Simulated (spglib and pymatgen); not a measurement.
Space group I4₁/amd, origin choice 1 (No. 141); a = 7.295 Å, b = 7.295 Å, c = 6.402 Å, α = 90.00°, β = 90.00°, γ = 90.00°

```
atom  site  symmetry       x       y       z
----  ----  --------  ------  ------  ------
Eu      4b      -4m2  0.0000  0.0000  0.5000
V       4a      -4m2  0.0000  0.0000  0.0000
O      16h       .m.  0.1815  0.0000  0.1707
```

Question: Which reflections appear in the electron diffraction pattern down [001]?

Answer: one of each Friedel pair, out to 0.82 1/Å (kinematic intensities, thin crystal, no double diffraction; above 0.5 % of the strongest):

| hkl | g (1/Å) | d (Å) | I (%) |
|---|---|---|---|
| 200 | 0.274 | 3.647 | 100 |
| 020 | 0.274 | 3.647 | 100 |
| 220 | 0.388 | 2.579 | 21 |
| 2 -2 0 | 0.388 | 2.579 | 21 |
| 400 | 0.548 | 1.824 | 42 |
| 040 | 0.548 | 1.824 | 42 |
| 420 | 0.613 | 1.631 | 13 |
| 4 -2 0 | 0.613 | 1.631 | 13 |
| 240 | 0.613 | 1.631 | 13 |
| 2 -4 0 | 0.613 | 1.631 | 13 |
| 440 | 0.775 | 1.290 | 11 |
| 4 -4 0 | 0.775 | 1.290 | 11 |
| 600 | 0.822 | 1.216 | 27 |
| 060 | 0.822 | 1.216 | 27 |

The structure is the DFT-relaxed one (GGA, GGA+U or r2SCAN) of Materials Project entry mp-22796. By spglib and pymatgen, symprec 0.01 Å.
